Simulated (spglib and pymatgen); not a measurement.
Space group Pnma (No. 62); a = 7.3290 Å, b = 8.9895 Å, c = 6.2372 Å, α = 90.00°, β = 90.00°, γ = 90.00°

```json
[
 {"atom": "Er", "site": "8d", "symmetry": "1", "x": "0.1765", "y": "0.0623", "z": "0.1674"},
 {"atom": "Er", "site": "4c", "symmetry": ".m.", "x": "0.0365", "y": "0.2500", "z": "0.6308"},
 {"atom": "Os", "site": "4c", "symmetry": ".m.", "x": "0.3825", "y": "0.2500", "z": "0.4568"}
]
```

Problem. Compute the powder pattern for Cu Kα radiation (λ = 1.54184 Å).

Solution. Simulated powder pattern, Cu Kα, λ = 1.54184 Å (kinematic, ideal powder, no thermal factors, no anomalous dispersion; the 30 strongest lines at most, above 1 %, up to 2θ = 90°):

```
2θ (°)  I/Imax (%)    hkl
------  ----------  -----
18.68           23  (101)
19.75           15  (020)
21.15           30  (111)
29.98           46  (211)
31.17           38  (102)
31.50           66  (220)
32.76          100  (112)
33.17           70  (031)
34.70           78  (221)
35.02           38  (022)
35.42           82  (131)
37.17           40  (122)
38.82           51  (230)
39.23           36  (212)
39.62           49  (301)
40.12           23  (040)
40.92           36  (311)
49.91           42  (123)
52.02           26  (401)
56.89           29  (332)
58.27           15  (303)
59.10           18  (430)
59.12           17  (251)
60.72           16  (104)
60.79           27  (152)
61.93           18  (060)
65.07           15  (252)
70.42           16  (153)
79.65           15  (334)
84.04           15  (035)
```

Coordinates from mp-1188131 of the Materials Project (computed, not measured). (spglib and pymatgen; tolerance 0.01 Å.)
